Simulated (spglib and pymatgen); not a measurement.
Space group Cmcm (No. 63); a = 4.0640 Å, b = 10.1039 Å, c = 6.6078 Å, α = 90.00°, β = 90.00°, γ = 90.00°

| atom | site | symmetry | x | y | z |
|---|---|---|---|---|---|
| Dy | 4c | m2m | 0.0000 | 0.5689 | 0.2500 |
| Ga | 8f | m.. | 0.0000 | 0.1485 | 0.5544 |
| Ni | 4c | m2m | 0.0000 | 0.2891 | 0.2500 |

All Ga atoms are moved by 0.15 Å along [111], the rest is kept.

Problem. Give the symmetry of the changed crystal and its independent sites.

Solution. Triclinic, point group 1 (order 1, from 8), Pearson symbol aP8. (No energy is implied.) Sites in one of the equivalent settings:

Space group P1 (No. 1); a = 4.0640 Å, b = 5.4453 Å, c = 6.6078 Å, α = 90.00°, β = 90.00°, γ = 111.91°

```tsv
atom	site	symmetry	x	y	z
Dy	1a	1	0.5689	0.1378	0.2500
Dy	1a	1	0.4311	0.8622	0.7500
Ga	1a	1	0.8515	0.6793	0.0426
Ga	1a	1	0.1485	0.2735	0.9339
Ga	1a	1	0.1485	0.2735	0.5426
Ga	1a	1	0.8515	0.6793	0.4339
Ni	1a	1	0.2891	0.5781	0.2500
Ni	1a	1	0.7109	0.4219	0.7500
```

The structure is the DFT-relaxed one (GGA, GGA+U or r2SCAN) of Materials Project entry mp-1095135. (spglib and pymatgen; tolerance 0.01 Å.)
